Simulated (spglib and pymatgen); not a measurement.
Space group I4₁/amd, origin choice 1 (No. 141); a = b = 5.6357 Å, c = 11.3512 Å, α = β = γ = 90.00°

```csv
atom,site,symmetry,x,y,z
Li,4b,-4m2,0.0000,0.0000,0.5000
Nd,4a,-4m2,0.0000,0.0000,0.0000
S,8e,2mm.,0.0000,0.0000,0.2494
```

Question: Describe the stacking of atomic layers parallel to (110) and the surface mesh of an ideal cut.

Answer: Surface mesh 6.935 Å × 6.935 Å, angle 109.9°, area 45.24 Å². The stacking repeats (up to a lateral shift) every 3.985 Å. Layers (atoms within 0.1 Å grouped), per mesh:

| layer | height (Å) | atoms | gap to next (Å) |
|---|---|---|---|
| 1 | 0.00 | Li Nd S2 | 1.99 |
| 2 | 1.99 | Li Nd S2 | 1.99 |

Structure: Materials Project mp-36791, relaxed with DFT. Analysis: spglib and pymatgen, 0.01 Å.
